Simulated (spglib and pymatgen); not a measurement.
Space group Fm-3m (No. 225); a = b = c = 5.8832 Å, α = β = γ = 90.00°

```csv
atom,site,symmetry,x,y,z
La,4a,m-3m,0.0000,0.0000,0.0000
S,4b,m-3m,0.5000,0.5000,0.5000
```

In the conventional cell, repeated periodically, the La atom at (0.0000, 0.0000, 0.0000) of the first cell is replaced by Sc; no atom relaxes.

**Question.** What space group results, and how do the sites split?

**Answer.** Cubic, point group m-3m (order 48, from 48), Pearson symbol cP8. (No energy is implied.) Sites in one of the equivalent settings:

Space group Pm-3m (No. 221); a = b = c = 5.883 Å, α = β = γ = 90.00°

```tsv
atom	site	symmetry	x	y	z
Sc	1a	m-3m	0.0000	0.0000	0.0000
S	3d	4/mm.m	0.0000	0.0000	0.5000
La	3c	4/mm.m	0.0000	0.5000	0.5000
S	1b	m-3m	0.5000	0.5000	0.5000
```

Coordinates from mp-2350 of the Materials Project (computed, not measured). By spglib and pymatgen, symprec 0.01 Å.
